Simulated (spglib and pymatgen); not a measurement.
```cif
data_Al3Yb
_chemical_formula_sum 'Yb1 Al3'
_space_group_name_H-M_alt 'Pm-3m'
_space_group_IT_number 221
_space_group_name_Hall '-P 4 2 3'
_cell_length_a 4.29210
_cell_length_b 4.29210
_cell_length_c 4.29210
_cell_angle_alpha 90.000
_cell_angle_beta 90.000
_cell_angle_gamma 90.000
loop_
_atom_site_label
_atom_site_type_symbol
_atom_site_symmetry_multiplicity
_atom_site_Wyckoff_symbol
_atom_site_fract_x
_atom_site_fract_y
_atom_site_fract_z
_atom_site_occupancy
Yb1 Yb 1 a 0.00000 0.00000 0.00000 1
Al1 Al 3 c 0.00000 0.50000 0.50000 1
```

Problem. How many optical modes are there at Γ, of which symmetry, and which show in IR and Raman spectra?

Solution. Point group m-3m, 4 atoms in the primitive cell, 12 modes. Γ = 3T1u + T2u. Acoustic: T1u. IR active: 2T1u. Raman active: none. Silent: T2u. (Labels as in phonopy's character tables, standard setting.)

Coordinates from mp-1259 of the Materials Project (computed, not measured). Analysis: spglib and pymatgen, 0.01 Å.
